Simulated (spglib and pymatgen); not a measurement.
Space group C2/m (No. 12); a = 8.611 Å, b = 5.510 Å, c = 7.991 Å, α = γ = 90.00°, β = 93.21°

| atom | site | symmetry | x | y | z |
|---|---|---|---|---|---|
| Ba | 2c | 2/m | 0.5000 | 0.5000 | 0.5000 |
| Ti | 2a | 2/m | 0.0000 | 0.0000 | 0.0000 |
| As | 4i | m | 0.3640 | 0.0000 | 0.2028 |
| O | 4i | m | 0.3064 | 0.0000 | 0.4017 |
| O | 8j | 1 | 0.4799 | 0.2534 | 0.1799 |
| O | 4i | m | 0.2204 | 0.0000 | 0.0459 |

Question: Generate every atomic position in the conventional cell.

Answer: 24 atoms, in fractional coordinates:

```
atom       x       y       z
----  ------  ------  ------
Ba    0.0000  0.0000  0.5000
Ba    0.5000  0.5000  0.5000
Ti    0.0000  0.0000  0.0000
Ti    0.5000  0.5000  0.0000
As    0.1360  0.5000  0.7972
As    0.3640  0.0000  0.2028
As    0.6360  0.0000  0.7972
As    0.8640  0.5000  0.2028
O     0.1936  0.5000  0.5983
O     0.3064  0.0000  0.4017
O     0.6936  0.0000  0.5983
O     0.8064  0.5000  0.4017
O     0.0201  0.2466  0.8201
O     0.0201  0.7534  0.8201
O     0.4799  0.2534  0.1799
O     0.4799  0.7466  0.1799
O     0.5201  0.2534  0.8201
O     0.5201  0.7466  0.8201
O     0.9799  0.2466  0.1799
O     0.9799  0.7534  0.1799
O     0.2204  0.0000  0.0459
O     0.2796  0.5000  0.9541
O     0.7204  0.5000  0.0459
O     0.7796  0.0000  0.9541
```

Coordinates from mp-1214314 of the Materials Project (computed, not measured). By spglib and pymatgen, symprec 0.01 Å.
